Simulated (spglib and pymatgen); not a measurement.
Space group Immm (No. 71); a = 2.7727 Å, b = 3.9644 Å, c = 8.3065 Å, α = 90.00°, β = 90.00°, γ = 90.00°

| atom | site | symmetry | x | y | z |
|---|---|---|---|---|---|
| Pt | 4i | mm2 | 0.0000 | 0.0000 | 0.3368 |
| W | 2a | mmm | 0.0000 | 0.0000 | 0.0000 |

Task: Compute the powder pattern for Cu Kα radiation (λ = 1.54184 Å).

Result: Simulated powder pattern, Cu Kα, λ = 1.54184 Å (kinematic, ideal powder, no thermal factors, no anomalous dispersion; the 30 strongest lines at most, above 1 %, up to 2θ = 90°):

| 2θ (°) | d (Å) | I/Imax (%) | hkl |
|---|---|---|---|
| 39.67 | 2.272 | 100 | (110) |
| 39.71 | 2.270 | 99 | (013) |
| 45.77 | 1.982 | 34 | (020) |
| 46.34 | 1.959 | 65 | (103) |
| 67.18 | 1.393 | 44 | (123) |
| 67.57 | 1.386 | 11 | (200) |
| 67.68 | 1.384 | 11 | (006) |
| 80.52 | 1.193 | 14 | (130) |
| 80.54 | 1.193 | 13 | (033) |
| 81.32 | 1.183 | 26 | (213) |
| 81.40 | 1.182 | 26 | (116) |
| 85.47 | 1.136 | 12 | (220) |
| 85.57 | 1.135 | 12 | (026) |

Structure: Materials Project mp-1018129, relaxed with DFT. (spglib and pymatgen; tolerance 0.01 Å.)
